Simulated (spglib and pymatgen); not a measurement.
CrSb in P6₃/mmc

```cif
data_Cr2Sb2
_chemical_formula_sum 'Cr2 Sb2'
_space_group_name_H-M_alt 'P63/mmc'
_space_group_IT_number 194
_space_group_name_Hall '-P 6c 2c'
_cell_length_a 4.01757
_cell_length_b 4.01757
_cell_length_c 5.89025
_cell_angle_alpha 90.000
_cell_angle_beta 90.000
_cell_angle_gamma 120.000
loop_
_atom_site_label
_atom_site_type_symbol
_atom_site_symmetry_multiplicity
_atom_site_Wyckoff_symbol
_atom_site_fract_x
_atom_site_fract_y
_atom_site_fract_z
_atom_site_occupancy
Cr1 Cr 2 a 0.00000 0.00000 0.00000 1
Sb1 Sb 2 d 0.66667 0.33333 0.25000 1
```

Question: How many optical modes are there at Γ, of which symmetry, and which show in IR and Raman spectra?

Answer: Point group 6/mmm, 4 atoms in the primitive cell, 12 modes. Γ = B1g + E2g + 2A2u + B2u + 2E1u + E2u. Acoustic: A2u + E1u. IR active: A2u + E1u. Raman active: E2g. Silent: B1g + B2u + E2u. (Labels as in phonopy's character tables, standard setting.)

Structure: Materials Project mp-1641, relaxed with DFT. Analysis: spglib and pymatgen, 0.01 Å.
